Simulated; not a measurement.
A thermal frame of Al (fcc), cell Al108, started from the crystal [in the run: it stayed crystalline]. These are PBE (plane waves, PAW) values and carry that method's errors.

```yaml
plane_wave_cutoff: 420 eV
k-points: one point, (1/4, 1/4, 1/4)
spin: not polarised; no spin-orbit coupling
```

A check of the k-sampling: on the last frame of the same run a denser mesh moved the PBE forces by 0.045 eV/Å rms, the static pressure by 0.10 GPa and the free energy by -4 meV/atom.

```xyz
108
Lattice="12.3991 0.0000 0.0000 0.0000 12.3991 0.0000 0.0000 0.0000 12.3991" Properties=species:S:1:pos:R:3:forces:R:3 pbc="T T T"
Al    0.1976    0.3184   -0.0374  -1.232  -0.869   1.405
Al   -0.0592    2.0603    2.1880   0.314   0.188   0.335
Al    1.8416   -0.0431    2.1763   0.201   0.396   0.500
Al    2.0574    2.1347    0.3483  -0.384   0.964   0.325
Al   -0.3256    0.2545    4.2475   0.929  -0.333   1.599
Al   -0.0204    2.1336    6.2522  -0.787   0.227   0.591
Al    1.6916   -0.0409    6.4301   0.285  -0.019   0.552
Al    1.8215    1.8264    4.3730   0.598   0.665  -0.670
Al   -0.4242    0.1803    8.5013   0.390  -0.080   0.089
Al   -0.3271    2.1143   10.5398   0.368   0.427  -0.781
Al    1.9887    0.1762   10.7084   0.793  -0.370  -1.201
Al    1.8372    2.2071    8.5341   0.161  -0.541  -0.185
Al   -0.1614    4.0697    0.3479   0.627   0.463  -0.463
Al   -0.1321    6.4197    2.1725  -0.098  -0.629  -0.318
Al    2.0843    4.7542    2.1261  -0.283  -1.987  -0.184
Al    1.8723    6.2087    0.0153   0.096   0.315  -0.780
Al   -0.0755    4.0663    4.1146   0.438  -0.030  -0.132
Al   -0.0370    6.1500    6.2831   0.546   0.493   0.162
Al    1.9765    4.0567    6.2374  -0.180   0.015   0.143
Al    2.0506    6.4854    3.8624   0.042   0.137   2.046
Al    0.0530    4.2939    8.4828  -0.431  -0.321  -0.145
Al   -0.2888    6.1715   10.6142   0.784  -0.644   0.378
Al    2.0532    4.0263   10.6555  -0.708   0.304   0.062
Al    2.0056    6.1627    8.9056  -0.035   0.381  -0.585
Al   -0.2388    8.2292    0.1700  -0.002   0.271  -0.102
Al    0.2598   10.2665    2.4289  -1.170  -0.141  -0.746
Al    2.0958    8.1391    1.9135   0.083   0.664  -0.284
Al    1.9570   10.3084    0.1733   0.213   0.178  -0.262
Al   -0.0767    8.2470    4.2394   0.240   0.130   0.273
Al   -0.3028   10.5303    6.5241  -0.001  -0.171   0.142
Al    1.8819    8.5508    6.3070  -0.184  -0.778   0.052
Al    1.7143   10.4104    4.4941   0.701   0.334   0.001
Al   -0.3154    8.2104    8.3369   1.149   0.272  -0.681
Al   -0.2558   10.6054   10.7736   0.355  -0.387  -0.071
Al    1.6626    8.3333   10.4529  -0.056  -0.217   0.330
Al    1.6505   10.2689    8.6296  -0.083   0.606  -0.487
Al    3.9011    0.3033    0.4322   0.626  -1.434  -0.789
Al    4.1815    1.9885    2.3409  -0.508   0.658   0.836
Al    6.0115   -0.0579    2.4419   0.122  -0.357  -0.131
Al    6.0503    1.9935    0.2836   0.326   0.231  -0.137
Al    3.8679   -0.0241    4.4447   0.366  -0.393  -0.660
Al    3.8425    1.7377    6.3712   0.285   0.687   0.599
Al    6.2031    0.1498    6.6533  -0.582   0.126  -0.418
Al    6.4474    1.7558    4.3137  -1.066   1.082   0.406
Al    4.0500   -0.3083    8.6712  -0.461   1.048  -0.081
Al    3.9270    2.1762   10.7628   0.649  -0.404  -0.581
Al    6.2251   -0.1036   10.4494  -0.565   0.000   0.624
Al    5.8070    2.0754    8.6998   0.112   0.111  -0.334
Al    4.0132    4.1938    0.2386   0.377   0.108   0.190
Al    4.2514    6.3327    2.0768  -0.184  -0.229   0.500
Al    6.0178    3.9386    2.5870   0.470   0.329  -0.427
Al    6.2573    6.0525    0.4186  -0.111   0.416  -0.489
Al    4.0462    4.1736    4.3469  -0.352  -0.300   0.030
Al    3.6556    6.1781    6.2473   0.006   0.584   0.219
Al    5.8313    4.3931    6.6137   0.170  -0.829   0.129
Al    5.9971    6.1787    4.5590  -0.337   0.177  -0.861
Al    3.8479    4.2525    8.5531   0.371  -0.321  -0.099
Al    4.3442    6.2667   10.5967  -0.711  -0.254   0.306
Al    6.2751    4.1235   10.6804  -0.283   0.152  -0.249
Al    5.9583    6.2423    8.5459   0.257   0.178   0.026
Al    4.5233    8.2979    0.1021  -1.199   0.470   0.939
Al    3.8412   10.4340    2.2468   0.400   0.079  -0.167
Al    6.3517    8.0309    2.2040   0.224   0.690   0.329
Al    6.4556   10.6437    0.2339  -1.108  -1.069  -0.096
Al    4.0022    8.4233    4.0026  -0.093  -0.305   0.461
Al    4.0162   10.5309    6.4269  -0.096  -0.041  -0.566
Al    5.8395    8.1563    6.2813   0.251   0.364  -0.142
Al    6.1545   10.0753    4.1820   0.036   0.431   0.242
Al    3.9143    8.4055    8.0469  -0.221  -0.760   0.677
Al    3.8188    9.9792   10.2621   0.246   0.265   0.765
Al    6.0975    8.3436   10.6152   0.717  -0.081  -0.915
Al    6.0301   10.2977    8.3118  -0.216   0.095   0.544
Al    8.1697    0.0826    0.3939   0.675   0.487  -0.541
Al    8.3192    2.0785    2.1050  -0.405   0.187   0.169
Al   10.5559   -0.0210    2.4625  -1.192  -0.176  -1.517
Al   10.4376    1.8648    0.2227  -0.787   0.220   0.054
Al    8.4400    0.2453    4.1794   0.110  -0.654   0.280
Al    8.1792    2.2060    6.5264  -0.451   0.428  -0.022
Al   10.0939    0.2874    6.4521   0.238  -0.007   0.171
Al    9.9080    2.5849    4.2680   0.486  -0.801   0.254
Al    8.0802    0.2597    8.6438   0.450  -0.711  -0.693
Al    8.1749    2.0351   10.5303  -0.178   0.644   0.668
Al   10.0473   -0.0058   10.6867   0.055  -0.274  -0.139
Al   10.0205    2.2554    8.5034   0.712   0.225   0.049
Al    8.0172    4.2455    0.3544   0.584  -0.846   0.000
Al    8.3771    6.1366    2.4930  -0.508   0.022   0.011
Al   10.2545    3.9283    2.0539  -0.076   0.804   0.119
Al    9.9427    6.1680    0.2762   1.049   0.242   0.364
Al    7.8561    4.3367    4.7031   0.420  -0.373  -0.324
Al    8.0931    6.2554    6.6465   0.328   0.247  -0.380
Al   10.3749    4.3623    6.1913  -0.300  -0.439   1.092
Al   10.4709    6.0538    4.1979  -0.479   0.571   0.004
Al    8.3261    4.4741    8.5994  -0.335  -0.549   0.352
Al    8.2569    6.5539   10.7128  -0.468  -0.533  -0.810
Al   10.1934    4.1558   10.8412  -0.287  -0.130  -0.494
Al   10.4070    6.2405    8.5160  -0.784  -0.481  -0.583
Al    8.3796    8.4976    0.2155  -0.114   0.057   0.183
Al    8.3095   10.5729    2.3242  -0.083  -0.572   0.464
Al   10.3068    8.3874    2.3754  -0.335   0.025   0.085
Al   10.4191   10.4879    0.5862   0.153   0.083  -0.587
Al    8.1517    8.1287    4.5239   0.093   0.247  -0.195
Al    8.0031   10.5601    6.5506   0.448  -0.281  -0.320
Al   10.3711    8.3732    6.1418  -0.483  -0.663   0.639
Al   10.0475   10.5618    4.7168   0.142  -0.139  -0.850
Al    7.8001    8.3283    8.2643   0.871  -0.049   0.364
Al    8.0725   10.1714   10.3769   0.375   0.412   0.165
Al   10.4880    8.1267   10.3322  -1.028   0.775   1.199
Al   10.2953   10.2460    8.8131  -0.496   0.584  -0.827
```

At which temperature was this frame sampled?
A) 440 K
B) 750 K
C) 260 K
D) 1280 K

B, 750 K. The rms force component is 0.54 eV/Å.
